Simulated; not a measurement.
Band structure of CaH₂ (P1, 6 atoms in the cell).

```
CaH2
1.0
    1.88982    -3.32855     0.00000
    1.88982     3.32855     0.00000
    0.00000     0.00000     5.34597
Ca H
2 4
Cartesian
  1.85153   2.24813   4.01289
  1.92508  -2.20588   1.38260
  1.86663  -2.19651   4.02143
  1.91199   2.12575   1.35772
  1.89566  -0.00628   2.62861
  1.88801   0.03480  -0.03833
```

Level of theory: LDA (PW92), PAW files made with PBE (plane waves).

Settings: basis.ecutwfc = 420 eV; kpoints.mp_grid.grid = 5 5 3; hamiltonian.xc = lda; hamiltonian.pseudopotentials = {kind: paw} (an earlier, softer set of the program's PAW files); scf.occupations.method = fixed; kpoints.band_path.npoints = 8.

The starting cell comes from a database of computed structures (which also holds hypothetical and non-ambient phases and stackings), without a prior relaxation at this level. Its atoms were displaced at random from the sites of space group no. 63.

Problem. Predict the gap along the standard path and the places of the band edges.

Solution. The gap along the path is 0.29 eV, from Γ to A; the smallest direct gap on it is 1.94 eV.

Levels in eV from the top of the valence band on the path, bands 9 to 16:
```csv
point,9,10,11,12,13,14,15,16
Γ,-7.61,-4.54,-2.77,0.00,1.98,2.18,2.77,2.94
X,-4.37,-4.15,-4.09,-2.94,1.59,1.74,2.82,3.91
S,-4.70,-4.57,-3.67,-2.92,1.79,1.97,2.39,4.52
R,-4.04,-3.98,-3.90,-3.78,1.24,1.34,2.82,2.91
A,-3.83,-3.79,-3.73,-3.65,0.29,0.29,3.43,3.56
Z,-6.39,-6.34,-1.01,-0.93,1.93,1.95,2.06,2.09
Y,-4.75,-4.63,-3.76,-2.96,1.81,2.05,2.38,4.56
X1,-4.37,-4.15,-4.09,-2.94,1.59,1.74,2.82,3.91
A1,-3.83,-3.79,-3.73,-3.65,0.29,0.29,3.43,3.56
T,-4.08,-4.06,-3.97,-3.83,1.27,1.38,2.93,3.02
```

Keys are those of the program.
